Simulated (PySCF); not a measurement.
Gas-phase reaction: 2 ZrCl4.H2O → 2 ZrCl3OH + 2 H + Cl2

Method: PySCF energies (xtb for GFN2) plus ideal-gas RRHO corrections (1 bar). † marks an energy on the PBE0/def2-TZVP geometry and frequencies; other levels use their own. MP2 and CCSD(T) freeze the core. Open shells (unrestricted): H (multiplicity 2); the rest are closed-shell singlets. GFN2 has no spin-polarisation term. Zr: scalar-relativistic def2 core potential, no spin-orbit coupling. Adducts (ZrCl4.H2O) have no counterpoise correction, and HF, PBE, BLYP, B3LYP and PBE0 lack dispersion. ZrCl4.H2O, ZrCl3OH: computed as isolated molecules; such fragments, hydroxides, amides, oligomers or adducts are transient or little studied in the gas. MP2 isn't extrapolated to the basis-set limit; its ΔH°(298 K) is 771.2 kJ in def2-SVP and 771.2 kJ in def2-TZVPP. CCSD(T) isn't extrapolated to the basis-set limit. The harmonic model lacks anharmonicity and excited electronic states, which grow with temperature; levels with a mode under 35 cm⁻¹ are left out. Soft modes under 120 cm⁻¹ make the harmonic entropy rough for ZrCl4.H2O, ZrCl3OH.

ΔH° and ΔS° at 298 K: BLYP/def2-TZVP† 681 kJ, 334 J/K; CCSD(T)/def2-SVP† 778 kJ, 334 J/K; GFN2-xTB 978 kJ, 326 J/K; HF/def2-TZVP† 638 kJ, 334 J/K; MP2/def2-SVP† 771 kJ, 334 J/K; MP2/def2-TZVPP† 771 kJ, 334 J/K.

With the heat capacities included, give log10 K (1 bar) at 600, 800, 1600, 1800, 2500 K from BLYP/def2-TZVP†, CCSD(T)/def2-SVP†, GFN2-xTB, HF/def2-TZVP†, MP2/def2-SVP†, MP2/def2-TZVPP†.


| T (K) | BLYP/def2-TZVP† | CCSD(T)/def2-SVP† | GFN2-xTB | HF/def2-TZVP† | MP2/def2-SVP† | MP2/def2-TZVPP† |
|---|---|---|---|---|---|---|
| 600 | -41.8 | -50.2 | -68.0 | -38.0 | -49.6 | -49.6 |
| 800 | -26.9 | -33.2 | -46.7 | -24.0 | -32.7 | -32.7 |
| 1600 | -4.5 | -7.7 | -14.8 | -3.1 | -7.5 | -7.5 |
| 1800 | -2.1 | -4.9 | -11.2 | -0.8 | -4.7 | -4.7 |
| 2500 | 3.4 | 1.4 | -3.4 | 4.4 | 1.6 | 1.6 |
